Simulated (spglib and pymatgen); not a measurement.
**RbNbAsClO₅: one structure**

A powder of RbNbAsClO₅ is tetragonal.

Simulated powder pattern, Cu Kα, λ = 1.54184 Å (kinematic, ideal powder, no thermal factors, no anomalous dispersion; the 18 strongest lines at most, above 1 %, up to 2θ = 90°):

```tsv
2θ (°)	I/Imax (%)
11.22	31
17.24	31
22.55	32
26.14	10
26.27	100
29.32	16
34.89	44
36.66	12
37.49	25
44.20	24
48.29	8.9
50.02	18
54.07	15
59.31	8.6
61.08	15
64.15	21
65.98	13
86.92	8.6
```

Problem. Assign Miller indices and find the cell.

Solution. Centring P, a = 6.784 Å, b = 6.784 Å, c = 7.886 Å, α = 90.00°, β = 90.00°, γ = 90.00°. Lines: 11.22° (001), 17.24° (101), 22.55° (002), 26.14° (102), 26.27° (200), 29.32° (112), 34.89° (202), 36.66° (103), 37.49° (220), 44.20° (222), 48.29° (312), 50.02° (114), 54.07° (400), 59.31° (402), 61.08° (420), 64.15° (314), 65.98° (422), 86.92° (316). The structure behind the pattern has space group P4/nmm, origin choice 1 (No. 129); the lines alone need not fix it.

The structure is the DFT-relaxed one (GGA, GGA+U or r2SCAN) of Materials Project entry mp-556645. Worked out with spglib and pymatgen to 0.01 Å.
